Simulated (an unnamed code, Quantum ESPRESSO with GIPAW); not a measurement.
# Mg3H4O5: NMR parameters from first principles

The task is to compute NMR shifts of Mg3H4O5 site by site and to simulate its spectra.

Program: Quantum ESPRESSO with GIPAW 8.0dev (patched build). Level of theory: DFT, PBEsol, plane-wave PAW (pslibrary 1.0.0 recipes), scalar-relativistic, GIPAW; a patched development version of the program. Results are calculated unless marked as measured.

## (1) Set-up

Symmetry: P-3m1, No. 164, trigonal system. The conventional cell has a = 3.112 Å, b = 3.112 Å, c = 12.768 Å, α = 90.00°, β = 90.00°, γ = 120.00°. Nearest to Mg lie 6 O at 2.08 to 2.17 Å. Nearest to Mg lie 6 O at 2.08 Å. Nearest to O lie 6 Mg at 2.17 Å. Nearest to O lie 1 H at 0.97 Å and 3 Mg at 2.08 Å. O has 1 H at 0.97 Å and 3 Mg at 2.08 Å nearest. Nearest to H lie 1 O at 0.97 Å. Farther neighbours and most contacts between anions are not listed.

The cell is an entry of the Crystallography Open Database; it need not be the form that is stable at ambient conditions.

This structure had its atoms relaxed beforehand (DFT, PBEsol-D3(BJ), plane-wave PAW, default files (PAW set soft_2), scalar-relativistic, the unnamed code), starting from the database entry, since shieldings follow bond lengths closely.

## (2) The SCF step

First the ground state. The response equations take the occupied wavefunctions as exact, so conv_thr is set much tighter than for an energy. No empty states are asked for: the response is solved without them. The mesh has a spacing of 0.34 Å⁻¹ at most. The PAW files were made with ld1.x from the pslibrary 1.0.0 recipes, with GIPAW reconstruction switched on.

Contents of scf.in:

```
&control
  calculation = 'scf'
  prefix = 'x'
  outdir = './tmp/'
  pseudo_dir = './'
/
&system
  ibrav = 0
  nat = 12
  ntyp = 3
  ecutwfc = 65
  ecutrho = 390
  nbnd = 32
/
&electrons
  conv_thr = 1.0d-10
  mixing_beta = 0.7
  electron_maxstep = 100
/
ATOMIC_SPECIES
  Mg 24.305 Mg.pbesol-spnl-kjpaw_psl.1.0.0-gipaw.UPF
  O 15.999 O.pbesol-n-kjpaw_psl.1.0.0-gipaw.UPF
  H 1.008 H.pbesol-kjpaw_psl.1.0.0-gipaw.UPF
CELL_PARAMETERS angstrom
  3.11200000 0.00000000 0.00000000
  -1.55600000 2.69507106 0.00000000
  0.00000000 0.00000000 12.76800000
ATOMIC_POSITIONS crystal
  Mg 0.33333333 0.66666667 0.09557479
  Mg 0.66666667 0.33333333 0.90442521
  Mg 0.00000000 0.00000000 0.50000000
  O -0.00000000 -0.00000000 -0.00000000
  O 0.66666667 0.33333333 0.17712081
  O 0.33333333 0.66666667 0.82287919
  O 0.66666667 0.33333333 0.58220878
  O 0.33333333 0.66666667 0.41779122
  H 0.66666667 0.33333333 0.25309490
  H 0.33333333 0.66666667 0.74690510
  H 0.66666667 0.33333333 0.65810740
  H 0.33333333 0.66666667 0.34189260
K_POINTS automatic
  7 7 2 0 0 0
```

On the command line:

```console
mpirun -np 4 pw.x -nk 4 -in scf.in > scf.out
```

Log:

```text
using ibrav=0 with symmetry is DISCOURAGED, use correct ibrav instead

     bravais-lattice index     =            0
     lattice parameter (alat)  =       5.8808  a.u.
     unit-cell volume          =     722.6521 (a.u.)^3
     number of atoms/cell      =           12
     number of atomic types    =            3
     number of electrons       =        64.00
     number of Kohn-Sham states=           32
     kinetic-energy cutoff     =      65.0000  Ry
     charge density cutoff     =     390.0000  Ry
     scf convergence threshold =      1.0E-10
     mixing beta               =       0.7000
     number of iterations used =            8  plain     mixing
     Exchange-correlation= SLA-PW-PSX-PSC
                           (   1   4  10   8   0   0   0)
[...]
Mg               10.00    24.30500     Mg( 1.00)
     O                 6.00    15.99900     O ( 1.00)
     H                 1.00     1.00800     H ( 1.00)

     12 Sym. Ops., with inversion, found
[...]
number of k points=    16
[...]
Dense  grid:    93973 G-vectors     FFT dimensions: (  40,  40, 160)

     Smooth grid:    51063 G-vectors     FFT dimensions: (  32,  32, 125)

     Check: negative core charge=   -0.000017

     Initial potential from superposition of free atoms

     starting charge      63.9972, renormalised to      64.0000
     Starting wfcs are   39 randomized atomic wfcs

     Self-consistent Calculation

     iteration #  1     ecut=    65.00 Ry     beta= 0.70
     Davidson diagonalization with overlap
     ethr =  1.00E-02,  avg # of iterations =  2.0

     total energy              =    -631.13867581 Ry
     estimated scf accuracy    <       2.94621557 Ry

     iteration #  2     ecut=    65.00 Ry     beta= 0.70
     Davidson diagonalization with overlap
     ethr =  4.60E-03,  avg # of iterations =  5.8

     total energy              =    -632.28476554 Ry
     estimated scf accuracy    <       3.97876117 Ry

     iteration #  3     ecut=    65.00 Ry     beta= 0.70
     Davidson diagonalization with overlap
     ethr =  4.60E-03,  avg # of iterations =  2.7

     total energy              =    -632.01679502 Ry
     estimated scf accuracy    <       0.85175749 Ry

[...]
total energy              =    -632.93545630 Ry
[...]
iteration # 40     ecut=    65.00 Ry     beta= 0.70
     Davidson diagonalization with overlap
     ethr =  1.06E-12,  avg # of iterations =  2.0

     total energy              =    -632.93545630 Ry
     estimated scf accuracy    <          2.4E-10 Ry

     iteration # 41     ecut=    65.00 Ry     beta= 0.70
     Davidson diagonalization with overlap
     ethr =  3.82E-13,  avg # of iterations =  6.0

     End of self-consistent calculation
     [one-electron energies left out]

!    total energy              =    -632.93545630 Ry
     total all-electron energy =     -1955.100405 Ry
     estimated scf accuracy    <          3.5E-12 Ry

     The total energy is the sum of the following terms:
     one-electron contribution =    -453.78111091 Ry
     hartree contribution      =     244.28009317 Ry
     xc contribution           =     -92.12578774 Ry
     ewald contribution        =    -242.38134765 Ry
     one-center paw contrib.   =     -88.92730318 Ry

     convergence has been achieved in  41 iterations
[...]
JOB DONE.
```

It took 79 s on 4 MPI ranks of Arm Neoverse V1, shared host; peak memory 0.57 GiB; 5.3 min of CPU time.

It converged in 41 cycles to an estimated accuracy of 4e-12 Ry, on 16 irreducible k-points.

## (3) Magnetic response

The job finds the current that a weak uniform field induces (applied as a long wave, q_gipaw) and the field that this current makes at each nucleus. On atoms with p or d valence electrons much of the paramagnetic part arises close to the nucleus, where the PAW partial waves rebuild the true states. pawproj makes the reconstruction use the PAW data sets' own projectors.

Contents of nmr.in:

```
&inputgipaw
  job = 'nmr'
  prefix = 'x'
  tmp_dir = './tmp/'
  restart_mode = 'from_scratch'
  verbosity = 'low'
  q_gipaw = 0.01
  spline_ps = .true.
  conv_threshold = 1.0d-12
  use_nmr_macroscopic_shape = .false.
  pawproj(1) = .true.
  pawproj(2) = .true.
  pawproj(3) = .true.
/
```

On the command line:

```console
mpirun -np 4 gipaw.x -in nmr.in > nmr.out
```

Log:

```text
[banner, memory and clock lines left out]
[a note of our patched build left out]

     Parallelizing q-star over 1 images

     IMPORTANT: XC functional enforced from input :
     Exchange-correlation= PBESOL
                           (   1   4  10   8   0   0   0)
     Any further DFT definition will be discarded
     Please, verify this is what you really want

     Check: negative core charge=   -0.000017
[...]
projs nearly linearly dependent: l=0  n1,n2= 1, 2  s=  0.99970544
[...]
WARNING: some symmetry operations do not permute x, y and z, so the susceptibility and the shape term are
     wrong: all shieldings move alike (in wurtzite BN nosym gave 13 and 6 ppm more at 3 and 6 points an axis).
     Run pw.x with nosym, and raise the mesh until the susceptibility stays

     alpha_pv=    143.7446 eV

     spline_ps is .false., expect some extrapolation errors

     q-space interpolation up to    78.00 Rydberg

     GIPAW job: nmr
     NMR macroscopic correction: no
[...]
Computing the magnetic susceptibility     isolve=0    ethr=  0.1000E-11
     Starting from scratch
     k-point #    1 of    16      pool #  1    cpu time:       0.7
[...]
End of magnetic susceptibility calculation

     f-sum rule (1st term):
           -50.4275          0.0000          0.0000
             0.0000        -50.4275          0.0000
             0.0000          0.0000        -50.5552

     f-sum rule (2nd term):
            -1.2576          0.0000          0.0000
             0.0000         -1.2576          0.0000
             0.0000          0.0000         -1.1243

     f-sum rule (should be   -51.6790):
           -51.6850          0.0000          0.0000
             0.0000        -51.6850          0.0000
             0.0000          0.0000        -51.6795

[... susceptibilities left out ...]
     Contributions to the NMR chemical shifts: -------------------------------

     Macroscopic shape contribution in ppm:                    0.00
             0.0000          0.0000          0.0000
             0.0000          0.0000          0.0000
             0.0000          0.0000          0.0000

     Core contribution in ppm:

     Atom  1  Mg  pos: ( -0.000000  0.577350  0.392127)  core sigma:         412.20
     Atom  2  Mg  pos: (  0.500000  0.288675  3.710701)  core sigma:         412.20
     Atom  3  Mg  pos: (  0.000000  0.000000  2.051414)  core sigma:         412.20
     Atom  4  O   pos: (  0.000000 -0.000000 -0.000000)  core sigma:         270.50
     Atom  5  O   pos: (  0.500000  0.288675  0.726696)  core sigma:         270.50
     Atom  6  O   pos: ( -0.000000  0.577350  3.376132)  core sigma:         270.50
     Atom  7  O   pos: (  0.500000  0.288675  2.388702)  core sigma:         270.50
     Atom  8  O   pos: ( -0.000000  0.577350  1.714125)  core sigma:         270.50
     Atom  9  H   pos: (  0.500000  0.288675  1.038405)  core sigma:           0.00
     Atom 10  H   pos: ( -0.000000  0.577350  3.064423)  core sigma:           0.00
     Atom 11  H   pos: (  0.500000  0.288675  2.700101)  core sigma:           0.00
     Atom 12  H   pos: ( -0.000000  0.577350  1.402726)  core sigma:           0.00

     Bare contribution in ppm:

     Atom  1  Mg  pos: ( -0.000000  0.577350  0.392127)  bare sigma:          93.26
[...]
Atom  2  Mg  pos: (  0.500000  0.288675  3.710701)  bare sigma:          93.26
[...]
Atom  3  Mg  pos: (  0.000000  0.000000  2.051414)  bare sigma:          93.02
[...]
Atom  4  O   pos: (  0.000000 -0.000000 -0.000000)  bare sigma:          51.17
[...]
Atom  5  O   pos: (  0.500000  0.288675  0.726696)  bare sigma:          65.75
[...]
Atom  6  O   pos: ( -0.000000  0.577350  3.376132)  bare sigma:          65.75
[...]
Atom  7  O   pos: (  0.500000  0.288675  2.388702)  bare sigma:          66.42
[...]
Atom  8  O   pos: ( -0.000000  0.577350  1.714125)  bare sigma:          66.42
[...]
Atom  9  H   pos: (  0.500000  0.288675  1.038405)  bare sigma:          20.71
[...]
Atom 10  H   pos: ( -0.000000  0.577350  3.064423)  bare sigma:          20.71
[...]
Atom 11  H   pos: (  0.500000  0.288675  2.700101)  bare sigma:          21.02
[...]
Atom 12  H   pos: ( -0.000000  0.577350  1.402726)  bare sigma:          21.02
[...]
Diamagnetic contribution in ppm:

     Atom  1  Mg  pos: ( -0.000000  0.577350  0.392127)  dia sigma:         168.49
[...]
Atom  2  Mg  pos: (  0.500000  0.288675  3.710701)  dia sigma:         168.49
[...]
Atom  3  Mg  pos: (  0.000000  0.000000  2.051414)  dia sigma:         168.55
[...]
Atom  4  O   pos: (  0.000000 -0.000000 -0.000000)  dia sigma:          17.58
[...]
Atom  5  O   pos: (  0.500000  0.288675  0.726696)  dia sigma:          18.00
[...]
Atom  6  O   pos: ( -0.000000  0.577350  3.376132)  dia sigma:          18.00
[...]
Atom  7  O   pos: (  0.500000  0.288675  2.388702)  dia sigma:          18.01
[...]
Atom  7  O   pos: (  0.500000  0.288675  2.388702)  para sigma:          93.91
[...]
Atom  8  O   pos: ( -0.000000  0.577350  1.714125)  para sigma:          93.91
[...]
Atom  9  H   pos: (  0.500000  0.288675  1.038405)  para sigma:           0.00
[...]
Atom 10  H   pos: ( -0.000000  0.577350  3.064423)  para sigma:           0.00
[...]
Atom 11  H   pos: (  0.500000  0.288675  2.700101)  para sigma:           0.00
[...]
Atom 12  H   pos: ( -0.000000  0.577350  1.402726)  para sigma:           0.00
[...]
Paramagnetic US occ-occ contribution in ppm:

     Atom  1  Mg  pos: ( -0.000000  0.577350  0.392127)  para_oo sigma:          -1.03
[...]
Atom  2  Mg  pos: (  0.500000  0.288675  3.710701)  para_oo sigma:          -1.03
[...]
Atom  3  Mg  pos: (  0.000000  0.000000  2.051414)  para_oo sigma:          -1.10
[...]
Atom  4  O   pos: (  0.000000 -0.000000 -0.000000)  para_oo sigma:          -2.17
[...]
Atom  5  O   pos: (  0.500000  0.288675  0.726696)  para_oo sigma:          -1.06
[...]
Atom  6  O   pos: ( -0.000000  0.577350  3.376132)  para_oo sigma:          -1.06
[...]
Atom  7  O   pos: (  0.500000  0.288675  2.388702)  para_oo sigma:          -1.06
[...]
Atom  8  O   pos: ( -0.000000  0.577350  1.714125)  para_oo sigma:          -1.06
[...]
Atom  9  H   pos: (  0.500000  0.288675  1.038405)  para_oo sigma:           0.00
[...]
Atom 10  H   pos: ( -0.000000  0.577350  3.064423)  para_oo sigma:           0.00
[...]
Atom 11  H   pos: (  0.500000  0.288675  2.700101)  para_oo sigma:           0.00
[...]
Atom 12  H   pos: ( -0.000000  0.577350  1.402726)  para_oo sigma:           0.00
[...]
Paramagnetic US L_R Q_R contribution in ppm:

     Atom  1  Mg  pos: ( -0.000000  0.577350  0.392127)  para_lq sigma:        -364.19
[...]
Atom  2  Mg  pos: (  0.500000  0.288675  3.710701)  para_lq sigma:        -364.19
[...]
Atom  3  Mg  pos: (  0.000000  0.000000  2.051414)  para_lq sigma:        -363.19
[...]
Atom  4  O   pos: (  0.000000 -0.000000 -0.000000)  para_lq sigma:        -213.86
[...]
Atom  5  O   pos: (  0.500000  0.288675  0.726696)  para_lq sigma:        -210.08
[...]
Atom  6  O   pos: ( -0.000000  0.577350  3.376132)  para_lq sigma:        -210.08
[...]
Atom  7  O   pos: (  0.500000  0.288675  2.388702)  para_lq sigma:        -209.72
[...]
Atom  8  O   pos: ( -0.000000  0.577350  1.714125)  para_lq sigma:        -209.72
[...]
Atom  9  H   pos: (  0.500000  0.288675  1.038405)  para_lq sigma:           0.00
[...]
Atom 10  H   pos: ( -0.000000  0.577350  3.064423)  para_lq sigma:           0.00
[...]
Atom 11  H   pos: (  0.500000  0.288675  2.700101)  para_lq sigma:           0.00
[...]
Atom 12  H   pos: ( -0.000000  0.577350  1.402726)  para_lq sigma:           0.00
[...]
Total NMR chemical shifts in ppm: ---------------------------------------
     (adopting the Simpson convention for anisotropy and asymmetry)-----------

     Atom  1  Mg  pos: ( -0.000000  0.577350  0.392127)  Total sigma:         535.77
           538.3478          0.0000         -0.0000
             0.0000        538.3478          0.0000
            -0.0000         -0.0000        530.6195

     Mg      1    anisotropy:     -7.73    eta:    0.0000
[...]
Atom  2  Mg  pos: (  0.500000  0.288675  3.710701)  Total sigma:         535.77
[... its tensor is left out ...]
     Atom  3  Mg  pos: (  0.000000  0.000000  2.051414)  Total sigma:         537.71
           542.5483         -0.0000          0.0000
            -0.0000        542.5483          0.0000
            -0.0000          0.0000        528.0336

     Mg      3    anisotropy:    -14.51    eta:    0.0000
[...]
Atom  4  O   pos: (  0.000000 -0.000000 -0.000000)  Total sigma:         187.56
           193.4434         -0.0000          0.0000
             0.0000        193.4434         -0.0000
             0.0000         -0.0000        175.7863

     O       4    anisotropy:    -17.66    eta:    0.0000
[...]
Atom  5  O   pos: (  0.500000  0.288675  0.726696)  Total sigma:         235.64
           227.5395          0.0000         -0.0000
             0.0000        227.5395          0.0000
             0.0000         -0.0000        251.8369

     O       5    anisotropy:     24.30    eta:    0.0000
[...]
Atom  6  O   pos: ( -0.000000  0.577350  3.376132)  Total sigma:         235.64
[... its tensor is left out ...]
     Atom  7  O   pos: (  0.500000  0.288675  2.388702)  Total sigma:         238.06
           229.5804         -0.0000         -0.0000
            -0.0000        229.5804          0.0000
             0.0000         -0.0000        255.0284

     O       7    anisotropy:     25.45    eta:    0.0000
[...]
Atom  8  O   pos: ( -0.000000  0.577350  1.714125)  Total sigma:         238.06
[... its tensor is left out ...]
     Atom  9  H   pos: (  0.500000  0.288675  1.038405)  Total sigma:          21.74
            15.6018          0.0000          0.0000
             0.0000         15.6018         -0.0000
             0.0000         -0.0000         34.0303

     H       9    anisotropy:     18.43    eta:    0.0000
[...]
Atom 10  H   pos: ( -0.000000  0.577350  3.064423)  Total sigma:          21.74
[... its tensor is left out ...]
     Atom 11  H   pos: (  0.500000  0.288675  2.700101)  Total sigma:          22.06
            15.9538          0.0000          0.0000
             0.0000         15.9538         -0.0000
             0.0000         -0.0000         34.2646

     H      11    anisotropy:     18.31    eta:    0.0000
[...]
Atom 12  H   pos: ( -0.000000  0.577350  1.402726)  Total sigma:          22.06
[... its tensor is left out ...]
```

Elapsed: 9.7 min, on 4 MPI ranks; peak memory 0.42 GiB.

The f-sum rule is met to 0.0060 of 51.7 (0.01 %). Converged shieldings require that this miss be small, but a small miss does not prove them. gipaw.x warns that with these symmetry operations the susceptibility and the shape term are unreliable; the other terms are not touched.

From the symmetric part of each tensor, with principal values σ11 ≤ σ22 ≤ σ33: σ_iso is their mean, the span is σ33 − σ11 and the skew 3(σ_iso − σ22)/span. (gipaw.x prints an anisotropy in another convention.)

| site | atom no. | atoms in cell | σ_iso (ppm) | span (ppm) | skew |
| --- | --- | --- | --- | --- | --- |
| Mg(1) | 1 | 2 | 535.8 | 7.7 | -1.00 |
| Mg(2) | 3 | 1 | 537.7 | 14.5 | -1.00 |
| O(1) | 4 | 1 | 187.6 | 17.7 | -1.00 |
| O(2) | 5 | 2 | 235.6 | 24.3 | 1.00 |
| O(3) | 7 | 2 | 238.1 | 25.4 | 1.00 |
| H(1) | 9 | 2 | 21.74 | 18.43 | 1.00 |
| H(2) | 11 | 2 | 22.06 | 18.31 | 1.00 |

The macroscopic shape term is switched off. For a spherical sample the valence susceptibility of this run would add about 8 ppm to every site, a rough estimate, since the susceptibility converges slowly and lacks part of the PAW terms, above all in hexagonal and trigonal cells. Differences within the crystal don't depend on it, but shieldings of different compounds can't be compared to better than a few ppm without it.

An axis of order three or more runs through Mg(1), Mg(2), O(1), O(2), O(3) and H(1), so two principal values coincide and the skew is ±1. In this run the largest span is that of O(3) (site symmetry 3m), with principal values 229.6, 229.6 and 255.0 ppm. On O(2) the most shielded direction lies along its short bond to H: a field along the bond can't mix the bonding orbital with those across it, so the paramagnetic term is smallest there. On O(3) the most shielded direction lies along its short bond to H: a field along the bond can't mix the bonding orbital with those across it, so the paramagnetic term is smallest there.

(Part 1 of 2 ends here.)

[Banner, clock, file and message-heading lines were taken out of the pw.x and gipaw.x logs.]

[Logs are printed without paths, hosts, clocks, repeated set-up lines and the standing remarks that a program may print on its own settings, such as how far it seeks lower states.]

[Hosts, paths, dates, database ids (printed as entryN), source tags and the programs' standing remarks are cut or masked in the printed files.]

[Where no reference line passes its bar on scatter, no shift is given, so a measured shift of this compound may stand uncompared.]
